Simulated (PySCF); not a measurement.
Gas-phase reaction: C2HF5 + 3 CH2CHF → 4 CHF2 + C4H6 (butadiene)

Energies from PySCF (xtb for GFN2), thermal terms from the rigid-rotor harmonic-oscillator model, ideal gas at 1 bar. † marks an energy on the PBE0/def2-TZVP geometry and frequencies; other levels use their own. MP2 freezes the core. 6-31G* has spherical d functions here. Open shells (unrestricted): CHF2 (multiplicity 2); the rest are closed-shell singlets. GFN2 has no spin-polarisation term. CHF2: computed as isolated molecules; such fragments, hydroxides, amides, oligomers or adducts are transient or little studied in the gas. MP2 isn't extrapolated to the basis-set limit; its ΔH°(298 K) is 668.5 kJ in def2-SVP and 679.4 kJ in def2-TZVPP. The harmonic model lacks anharmonicity and excited electronic states, which grow with temperature; levels with a mode under 35 cm⁻¹ are left out. Internal rotation in C2HF5, C4H6 (butadiene) is treated as a harmonic vibration of one conformer, which makes the entropy rough.

```json
[
 {"level": "BLYP/def2-TZVP†", "ΔE electronic, kJ": "618", "ΔH°(298 K), kJ": "602", "ΔS°(298 K), J/K": "211", "ΔG°(1600 K), kJ": "276"},
 {"level": "GFN2-xTB", "ΔE electronic, kJ": "798", "ΔH°(298 K), kJ": "780", "ΔS°(298 K), J/K": "206", "ΔG°(1600 K), kJ": "460"},
 {"level": "HF/6-31G*", "ΔE electronic, kJ": "503", "ΔH°(298 K), kJ": "484", "ΔS°(298 K), J/K": "215", "ΔG°(1600 K), kJ": "149"},
 {"level": "HF/def2-TZVP†", "ΔE electronic, kJ": "470", "ΔH°(298 K), kJ": "454", "ΔS°(298 K), J/K": "211", "ΔG°(1600 K), kJ": "128"},
 {"level": "M06-2X/def2-TZVP†", "ΔE electronic, kJ": "685", "ΔH°(298 K), kJ": "668", "ΔS°(298 K), J/K": "211", "ΔG°(1600 K), kJ": "343"},
 {"level": "MP2/def2-SVP†", "ΔE electronic, kJ": "685", "ΔH°(298 K), kJ": "669", "ΔS°(298 K), J/K": "211", "ΔG°(1600 K), kJ": "343"},
 {"level": "MP2/def2-TZVPP†", "ΔE electronic, kJ": "696", "ΔH°(298 K), kJ": "679", "ΔS°(298 K), J/K": "211", "ΔG°(1600 K), kJ": "354"},
 {"level": "PBE/def2-TZVP†", "ΔE electronic, kJ": "641", "ΔH°(298 K), kJ": "624", "ΔS°(298 K), J/K": "211", "ΔG°(1600 K), kJ": "299"},
 {"level": "PBE0/def2-TZVP", "ΔE electronic, kJ": "639", "ΔH°(298 K), kJ": "622", "ΔS°(298 K), J/K": "211", "ΔG°(1600 K), kJ": "297"},
 {"level": "ωB97X-V/def2-TZVP†", "ΔE electronic, kJ": "677", "ΔH°(298 K), kJ": "661", "ΔS°(298 K), J/K": "211", "ΔG°(1600 K), kJ": "335"}
]
```
ΔH° is lowest at HF/def2-TZVP† and highest at GFN2-xTB. No reference value is set beside these.
